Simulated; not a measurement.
The gradient vanishes at this geometry of Al(Me)2(OH2) (point group C1).

```xyz
12

Al    -0.3027    -0.6914     0.0695
C     -0.7511     0.2744     1.7468
H     -0.3732    -0.2262     2.6506
H     -1.8440     0.3625     1.8601
H     -0.3380     1.2977     1.7271
C     -0.5558     0.2567    -1.6668
H     -0.0717     1.2502    -1.6487
H     -1.6276     0.4311    -1.8559
H     -0.1706    -0.2942    -2.5391
O      1.8108    -0.6118     0.0823
H      2.1022    -1.4833     0.4180
H      2.1217    -0.5659    -0.8439
```
Charge 0, spin multiplicity 2.

Problem. Is this stationary point a minimum or a saddle point for PBE/def2-TZVP, unrestricted? Give the evidence from the Hessian.

Solution. Minimum. Vibrational wavenumbers (cm⁻¹): 78, 82, 100, 129, 138, 166 (the lowest ones). At this point <S²> = 0.75.
